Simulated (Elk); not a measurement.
**Electronic structure of magnetic Rb2NiO2**

How do the spin channels of Rb2NiO2 fill?

Calculated with Elk 11.2.3 (patched build); PBE with U = 6.90 eV, J = 0.90 eV on Ni d; all-electron APW+lo, Dirac cores, scalar-relativistic bands.

### Step 1. The starting structure

Symmetry: I4/mmm, No. 139, tetragonal system. The conventional cell has a = 4.166 Å, b = 4.166 Å, c = 13.146 Å, α = 90.00°, β = 90.00°, γ = 90.00°. Rb has 5 O at 2.86 to 2.97 Å nearest. Nearest to Ni lie 2 O at 1.67 Å. Nearest to O lie 1 Ni at 1.67 Å and 5 Rb at 2.86 to 2.97 Å. Farther neighbours and most contacts between anions are not listed.

Structure file:

```cif
data_structure
_symmetry_space_group_name_H-M 'I4/mmm'
_symmetry_Int_Tables_number 139
_cell_length_a 4.1660
_cell_length_b 4.1660
_cell_length_c 13.1460
_cell_angle_alpha 90.000
_cell_angle_beta 90.000
_cell_angle_gamma 90.000
_cell_volume 228.16
loop_
_atom_site_label
_atom_site_type_symbol
_atom_site_symmetry_multiplicity
_atom_site_Wyckoff_symbol
_atom_site_fract_x
_atom_site_fract_y
_atom_site_fract_z
_atom_site_occupancy
Rb1 Rb 4 e 0.00000 0.00000 0.34510 1
Ni1 Ni 2 a 0.00000 0.00000 0.00000 1
O1 O 4 e 0.00000 0.00000 0.12730 1
```

### Step 2. Ground-state run

Bands and densities of states are read from a converged potential, so the magnetic state comes first.

This is the lowest of the starts that converged (ferro +).

Moments are seeded by fields in the spheres (the last three columns under atoms), set against the wanted direction and reduced each loop.

File elk.in:

```
tasks
  0
  33
  73

xctype
  20

rgkmax
  7.0

nempty
  12

swidth
  0.003

reducebf
  0.6

epsengy
  1e-05

maxscl
  100

lmaxi
  2

spinpol
  .true.

sppath
  './'

avec
  -3.93629951760 3.93629951760 12.42116981717
  3.93629951760 -3.93629951760 12.42116981717
  3.93629951760 3.93629951760 -12.42116981717

atoms
  3
  'Rb.in'
  2
  0.3451000000 0.3451000000 0.0000000000   0.000000 0.000000 0.000000
  0.6549000000 0.6549000000 0.0000000000   0.000000 0.000000 0.000000
  'Ni.in'
  1
  0.0000000000 0.0000000000 0.0000000000   0.000000 0.000000 -0.300000
  'O.in'
  2
  0.1273000000 0.1273000000 0.0000000000   0.000000 0.000000 0.000000
  0.8727000000 0.8727000000 0.0000000000   0.000000 0.000000 0.000000

ngridk
  6 6 6

dft+u
  1 1
  2 2 0.253570 0.033074

plot3d
  0 0 0
  1 0 0
  0 1 0
  0 0 1
  37 37 37
```

Launch:

```console
$ OMP_NUM_THREADS=2 elk
```

Numbers of over 12 decimals in the logs are rounded to 6 here.

Output:

```text
Warning(linengy): could not find 1 linearisation energies in s.c. loop 6
Warning(linengy): could not find 1 linearisation energies in s.c. loop 7
Warning(gndstate): core states of species 2 leak from the muffin-tin :   0.7167339071E-02
Warning(gndstate): forces or DFT+U at lmaxo under 8 : 6
  [figures from our tests cut]: type lmaxo 8 and lmaxapw 10

--- INFO.OUT ---
┌─────────────────────────┐
│ Elk code version 11.2.3 │
└─────────────────────────┘

All units are atomic (Hartree, Bohr, etc.)

┌─────────────────────────────────────────────────┐
│ Ground-state run starting from atomic densities │
└─────────────────────────────────────────────────┘

Lattice vectors :
  -3.936299518       3.936299518       12.42116982
   3.936299518      -3.936299518       12.42116982
   3.936299518       3.936299518      -12.42116982

Species : 1 (Rb)
 parameters loaded from : Rb.in
 name : rubidium
 nuclear charge    :   -37.00000000
 electronic charge :    37.00000000
 atomic mass :    155798.2686
 muffin-tin radius :    2.600000000
 number of radial points in muffin-tin :   1193
 inner part over the whole radius :   0.9947532429E-02
 number on inner part of muffin-tin    :    847
 approximate nuclear radius :   0.7999050501E-04
 number of mesh points to nuclear radius :    413
 atomic positions (lattice), magnetic fields (Cartesian) :
  1 :   0.34510000  0.34510000  0.00000000    0.00000000  0.00000000  0.00000000
  2 :  -0.34510000 -0.34510000  0.00000000    0.00000000  0.00000000  0.00000000

Species : 2 (Ni)
 parameters loaded from : Ni.in
 name : nickel
 nuclear charge    :   -28.00000000
 electronic charge :    28.00000000
 atomic mass :    106991.5231
 muffin-tin radius :    1.778531335
 number of radial points in muffin-tin :    993
 inner part over the whole radius :   0.9897513565E-02
 number on inner part of muffin-tin    :    695
 approximate nuclear radius :   0.7325707712E-04
 number of mesh points to nuclear radius :    341
 atomic positions (lattice), magnetic fields (Cartesian) :
  1 :   0.00000000  0.00000000  0.00000000    0.00000000  0.00000000 -0.30000000

Species : 3 (O)
 parameters loaded from : O.in
 name : oxygen
 nuclear charge    :   -8.000000000
 electronic charge :    8.000000000
 atomic mass :    29165.12205
 muffin-tin radius :    1.333898501
 number of radial points in muffin-tin :    593
 inner part over the whole radius :   0.9918826141E-02
 number on inner part of muffin-tin    :    404
 approximate nuclear radius :   0.5115538663E-04
 number of mesh points to nuclear radius :    176
 atomic positions (lattice), magnetic fields (Cartesian) :
  1 :   0.12730000  0.12730000  0.00000000    0.00000000  0.00000000  0.00000000
  2 :  -0.12730000 -0.12730000  0.00000000    0.00000000  0.00000000  0.00000000

Total number of atoms per unit cell :    5
Total muffin-tin volume :    190.6928951
 ratio of muffin-tin to unit cell volume :   0.2477055559

Spin treatment :
 spin-polarised
 global magnetic field (Cartesian) :    0.000000000       0.000000000       0.000000000
 collinear magnetisation in z-direction

Number of Bravais lattice symmetries :   16
Number of crystal symmetries         :   16
Crystal has inversion symmetry
Real symmetric eigensolver will be used

k-point grid :      6     6     6
k-point offset :    0.000000000       0.000000000       0.000000000
k-point set is reduced with full crystal symmetry group
Total number of k-points :       30

Muffin-tin radius times maximum |G+k| :    7.000000000
 using average radius
Maximum |G+k| for APW functions       :    3.628323522
Maximum (1/2)|G+k|²                   :    6.582365789
Maximum |G| for potential and density :    12.00000000
Constant for pseudocharge density :    8
 order of it for each species :   15  15  13
 order of it for pair densities of each species (exact exchange by exxq0 0: 15) :   15   8   4
Radial integration step length :    1

G-vector grid sizes :     54    54    54
Number of G-vectors :    22371

Maximum angular momentum used for
 APW functions            :    8
 outer part of muffin-tin :    6
 inner part of muffin-tin :    2

Number of empty states         :     60
Total number of valence states :    168
Total number of core states    :     72

Third-order local-orbitals added for an l without core states : T
Total number of local-orbitals :     54

Exchange-correlation functional :     20     0     0
 Perdew-Burke-Ernzerhof, Phys. Rev. Lett. 77, 3865 (1996)
 gradient requirement :    1
 generalised gradient approximation (GGA)

DFT+U calculation
 fully localised limit (FLL)
 see Phys. Rev. B 52, R5467 (1995)
 species : 2 (Ni), l = 2, U =   0.25357000, J =   0.03307400

Smearing type :    3
 Fermi-Dirac
Smearing width :   0.3000000000E-02
Effective electronic temperature (K) :    947.3250744

Mixing type :    3
 Broyden mixing, J. Phys. A: Math. Gen. 17, L317 (1984)

Kohn-Sham potential initialised from atomic data

┌──────────────────────────────┐
│ Self-consistent loop started │
└──────────────────────────────┘

┌─────────────────┐
│ Loop number : 1 │
└─────────────────┘

Energies :
 Fermi                       :    -0.45863313045882E-02
 sum of occupied eigenvalues :     -4462.7600296785
 electron kinetic            :      7827.1006894765
 core electron kinetic       :      7561.0769726986
 Coulomb                     :     -15180.100435922
 Coulomb potential           :     -11915.733717608
 nuclear-nuclear             :     -863.65001278301
 electron-nuclear            :     -16730.597773177
 Hartree                     :      2414.1473500379
 Madelung                    :     -9222.2335771180
 xc potential                :     -374.01324502320
 xc effective B-field        :    -0.94139185579844E-01
 external B-field            :      0.000000
 exchange                    :     -277.31212423096
 correlation                 :     -5.496982
 DFT+U                       :     0.614949
 electron entropic           :    -0.36806407113032E-02
 total energy                :     -7635.1975848255
 (external B-field energy excluded from total)

Density of states at Fermi energy :    116.6044730
 (states/Hartree/unit cell)

Estimated indirect band gap :   0.3051835822E-02
 from k-point 7 to k-point 15
Estimated direct band gap   :   0.6503342876E-02
 at k-point 19

Charges :
 core                        :    72.00000000
 valence                     :    46.00000000
 interstitial                :    8.613620951
 muffin-tins (core leakage)
  species : 1 (Rb)
   atom 1                    :    35.30131105     (  0.9384698554E-04)
   atom 2                    :    35.30131105     (  0.9384698554E-04)
  species : 2 (Ni)
   atom 1                    :    25.32635607     (  0.7284392178E-02)
  species : 3 (O)
   atom 1                    :    6.728700435     (  0.2481123175E-05)
   atom 2                    :    6.728700435     (  0.2481123175E-05)
 total in muffin-tins        :    109.3863790
 total calculated charge     :    117.9924069
 total charge                :    118.0000000
 error                       :   0.7593051388E-02

Moments :
 interstitial                :   0.3017993745E-01
 muffin-tins
  species : 1 (Rb)
   atom 1                    :  -0.2232739049E-02
   atom 2                    :  -0.2232739049E-02
  species : 2 (Ni)
   atom 1                    :    1.785222791
  species : 3 (O)
   atom 1                    :   0.9453100123E-01
   atom 2                    :   0.9453100123E-01
 total in muffin-tins        :    1.969819315
 total moment                :    1.999999252

[... earlier loops left out ...]

┌──────────────────┐
│ Loop number : 29 │
└──────────────────┘

Energies :
 Fermi                       :     0.140943
 sum of occupied eigenvalues :     -4450.4480667396
 electron kinetic            :      7827.6028553325
 core electron kinetic       :      7560.0079771618
 Coulomb                     :     -15179.904671816
 Coulomb potential           :     -11910.659617526
 nuclear-nuclear             :     -863.65001278301
 electron-nuclear            :     -16735.030199048
 Hartree                     :      2418.7755400148
 Madelung                    :     -9224.5748630532
 xc potential                :     -367.30448107434
 xc effective B-field        :    -0.86823534375859E-01
 external B-field            :      0.000000
 exchange                    :     -276.95100256482
 correlation                 :     -5.503032
 DFT+U                       :     0.671842
 electron entropic           :    -0.35024788042507E-09
 total energy                :     -7634.0840092983
 (external B-field energy excluded from total)

Density of states at Fermi energy :   0.1862723660E-05
 (states/Hartree/unit cell)

Estimated indirect band gap :   0.1125600539
 from k-point 1 to k-point 4
Estimated direct band gap   :   0.1138958249
 at k-point 1

Charges :
 core                        :    72.00000000
 valence                     :    46.00000000
 interstitial                :    9.130086671
 muffin-tins (core leakage)
  species : 1 (Rb)
   atom 1                    :    35.42802213     (  0.9299399059E-04)
   atom 2                    :    35.42802213     (  0.9299399059E-04)
  species : 2 (Ni)
   atom 1                    :    25.68064656     (  0.7167339071E-02)
  species : 3 (O)
   atom 1                    :    6.166611259     (  0.2508998115E-05)
   atom 2                    :    6.166611259     (  0.2508998115E-05)
 total in muffin-tins        :    108.8699133
 total calculated charge     :    117.9925355
 total charge                :    118.0000000
 error                       :   0.7464501959E-02

Moments :
 interstitial                :   0.1554438650
 muffin-tins
  species : 1 (Rb)
   atom 1                    :   0.2846759741E-02
   atom 2                    :   0.2846759741E-02
  species : 2 (Ni)
   atom 1                    :    1.493182347
  species : 3 (O)
   atom 1                    :   0.1728461342
   atom 2                    :   0.1728461342
 total in muffin-tins        :    1.844568135
 total moment                :    2.000012000

┌──────────────────────────────┐
│ Self-consistent loop stopped │
└──────────────────────────────┘

Warning : core states of species 2 leak from the muffin-tin :   0.7167339071E-02

Warning : forces or DFT+U at lmaxo under 8 : 6

Wrote STATE.OUT
```

Elapsed: 9.4 min, on 2 threads of Arm Neoverse V2, shared host; peak memory 0.31 GiB; 18 min of CPU time.

Spin moment in the muffin-tin sphere by atom:

```tsv
atom	spin moment in the muffin-tin sphere (μB)
Rb1	0.00
Rb2	0.00
Ni3	1.49
O4	0.17
O5	0.17
```

Numbers from this step:

- density of states at the Fermi level: 6.85e-8 states/eV/cell
- moment between the spheres: 0.1554 μB
- magnetization: 2.000 μB
- final state: ferromagnetic

### Step 3. Levels along a path and on the mesh

The potential is kept. Point names follow a standard table for this cell's lattice and can differ from other conventions. The density of states is interpolated from the levels on the mesh (so its value at the Fermi level can differ from the smeared one of the ground-state run), and the bands are solved anew along a path of special points.

Edit elk.in of step 2 so:

```diff
@@ -1,5 +1,5 @@
 tasks
-  0
-  33
-  73
+  10
+  20
+  15
 
@@ -48,3 +48,3 @@
   1
-  0.0000000000 0.0000000000 0.0000000000   0.000000 0.000000 -0.300000
+  0.0000000000 0.0000000000 0.0000000000   0.000000 0.000000 -0.000300
   'O.in'
@@ -61,7 +61,14 @@
 
-plot3d
-  0 0 0
-  1 0 0
-  0 1 0
-  0 0 1
-  37 37 37
+wplot
+  300 60 1
+  -0.35000 0.25000
+
+plot1d
+  7 84
+  0.00000000 0.00000000 0.00000000
+  0.00000000 0.00000000 0.50000000
+  0.25000000 0.25000000 0.25000000
+  0.00000000 0.50000000 0.00000000
+  0.00000000 0.00000000 0.00000000
+  0.50000000 0.50000000 -0.50000000
+  0.27510680 0.72489320 -0.27510680
```

Launch:

```console
$ OMP_NUM_THREADS=2 elk
```

Output:

```text
┌─────────────────────────────────┐
│ Elk code version 11.2.3 started │
└─────────────────────────────────┘

Info(readinput): the functional depends on the density's gradient
 muffin-tin radial points multiplied by    2.00000
 (not where nrmtscf is given)

┌───────────────────┐
│ Current task : 10 │
└───────────────────┘
Info(checkmt): changed muffin-tin radius of species 2 (Ni) from   2.4000 to   1.7785
Info(checkmt): changed muffin-tin radius of species 3 (O) from   1.8000 to   1.3339

Info(writedos):
 Total density of states written to TDOS.OUT

 Partial density of states written to PDOS_Sss_Aaaaa.OUT
 for all species and atoms

 Spin-quantisation axis :    0.000000000       0.000000000       1.000000000

 Eigenvalues of a random matrix symmetrised with the site
 symmetries in the Yₗₘ basis written to ELMIREP.OUT for all
 species and atoms. Degenerate eigenvalues correspond to
 irreducible representations of each site symmetry group

 Interstitial density of states written to IDOS.OUT

 Fermi energy is at zero in plots

 DOS units are states/Hartree/unit cell

┌───────────────────┐
│ Current task : 20 │
└───────────────────┘

Info(bandstr):
 Band structure plot written to BAND.OUT

 Fermi energy is at zero in plot

 Vertex location lines written to BANDLINES.OUT

┌───────────────────┐
│ Current task : 15 │
└───────────────────┘

Info(writelsj):
 muffin-tin L, S and J expectation values written to LSJ.OUT

┌──────────────────┐
│ Elk code stopped │
└──────────────────┘
```

Elapsed: 97 s, on 2 threads; peak memory 0.4 GiB; 2.9 min of CPU time.

Electronic bands along the path, in eV, zero at the Fermi level; # counts the bands kept:

```tsv
point	up #9	up #10	up #11	up #12	down #9	down #10	down #11	down #12
Γ	-2.61	-1.52	-1.52	1.58	-2.21	1.69	1.80	1.80
0.48 of the way	-2.54	-1.90	-1.54	2.38	-2.28	1.67	1.73	2.46
X	-2.20	-1.60	-1.56	2.76	-1.90	1.69	1.80	2.76
halfway	-2.18	-1.60	-1.56	2.84	-1.89	1.70	1.77	2.86
P	-2.18	-1.57	-1.57	3.06	-1.89	1.73	1.73	3.11
halfway	-2.40	-1.82	-1.71	2.93	-2.10	1.64	1.71	2.97
N	-2.66	-2.06	-1.83	2.73	-2.37	1.54	1.69	2.76
halfway	-2.68	-1.80	-1.68	2.23	-2.37	1.65	1.75	2.34
Γ	-2.61	-1.52	-1.52	1.58	-2.21	1.69	1.80	1.80
halfway	-2.60	-1.54	-1.54	2.09	-2.19	1.81	1.81	2.20
M	-2.58	-1.59	-1.59	3.07	-2.17	1.80	1.80	3.19
halfway	-2.70	-1.80	-1.66	3.17	-2.30	1.67	1.79	3.27
S	-2.65	-2.05	-1.80	2.79	-2.36	1.56	1.72	2.82
```

The density of states has structure finer than the step of the table below, so its rows give means over 1 eV, whole bins alone (the curve runs from -9.52 to 6.75 eV). Peaks (eV: height): up -7.2: 12.2, -4.0: 11.6, -2.9: 7.82, -1.7: 6.19; down -6.1: 6.12, -3.2: 16.5, -2.3: 6.50, 1.7: 10.2; Rb1 p up -7.2: 0.0555, -2.9: 0.0832, 4.9: 0.0594, 5.2: 0.0823; Rb1 p down -3.1: 0.0755, -2.7: 0.0673, -2.4: 0.0732, 5.2: 0.0679; Ni3 d up -7.2: 9.58, -6.4: 3.11, -4.0: 10.2.

Density of states against energy, zero at the Fermi level; means over each step; 7 of 8 lines; values in states/eV/cell:

```tsv
energy (eV)	up	down	Rb1 p up	Rb1 p down	Ni3 d up	Ni3 d down	O4 p up
-8	0	0	0	0	0	0	0
-7	2.08	0	0.00968	0	1.60	0	0.0667
-6	0.922	1.00	0.00776	0.00802	0.469	0.488	0.107
-5	0	0	0	0	0	0	0
-4	2.00	0.00333	0.00108	5.6e-6	1.76	5.9e-4	9.1e-4
-3	3.68	6.08	0.0328	0.0341	0.169	2.16	0.801
-2	2.30	1.92	0.0147	0.0168	0.349	0.216	0.502
-1	0.0190	0	2.1e-4	0	0.00249	0	0.00469
0	0	0	0	0	0	0	0
1	0	0.0164	0	2.4e-5	0	0.0112	0
2	0.183	2.12	0.00149	0.00500	0.0194	1.35	0.00846
3	0.887	0.911	0.0115	0.0116	0.0445	0.0540	0.0463
4	0.986	0.968	0.00876	0.00829	0.0550	0.0639	0.0404
5	1.94	1.97	0.0364	0.0352	0.0273	0.0472	0.0496
6	0.846	0.788	0.0110	0.0105	0.0199	0.0218	0.0172
```

### Step 4. Results

- state: ferromagnetic
- largest moment: 1.49 μB

What this shows: Right at the Fermi level (the table gives means over its steps) the density of states is 0 states/eV a cell for spin up and 0 for spin down: a gap in both channels. Within the window shown, the centres of the Ni3 d states of the two spins lie 3.3 eV apart, a rough measure of the splitting of the spins, to which the U adds. The state is the lowest of the starts that converged; no opposed start was among them. These are Kohn–Sham levels without spin–orbit coupling. With a GGA and lmaxo under 10 this build's totals carry angular errors that reach some ten meV an atom in oxides, so smaller differences are in doubt. A linearisation energy was not found in some loops, which can move the energies.

[Logs and program files are shortened in this print: banners, set-up blocks, solver, clock and traceback lines can be left out without a mark of their own.]

[Logs are printed without paths, hosts, clocks, repeated set-up lines and the standing remarks that a program may print on its own settings, such as how far it seeks lower states.]

[Hosts, paths, dates, database ids (printed as entryN), source tags and the programs' standing remarks are cut or masked in the printed files.]

[Where a cell is said to come from a database of computed structures, the database is the Materials Project.]
